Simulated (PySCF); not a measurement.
Bonds broken one at a time in the series Al SiH3-H. Isolated molecules, 0 K electronic values unless said otherwise. Strings in code marks are SMILES.

Calculation: PySCF with B3LYP-D3(BJ)/def2-TZVP // PBE0-D4/def2-TZVP. B3LYP has the VWN-RPA correlation part, as in Gaussian. 

```tsv
species	dipole moment (D)
whole molecule (`[Al]([SiH3])([SiH3])[SiH3]`)	0.13
radical fragment (`[SiH3]`)	0.07
radical fragment (`[SiH3][Al][SiH3]`)	0.81
whole molecule (`[SiH3][AlH][SiH3]`)	0.37
radical fragment (`[AlH][SiH3]`)	0.58
whole molecule (`[SiH3][AlH2]`)	0.26
radical fragment (`[AlH2]`)	0.50
whole molecule (`[AlH3]`)	0.00
```
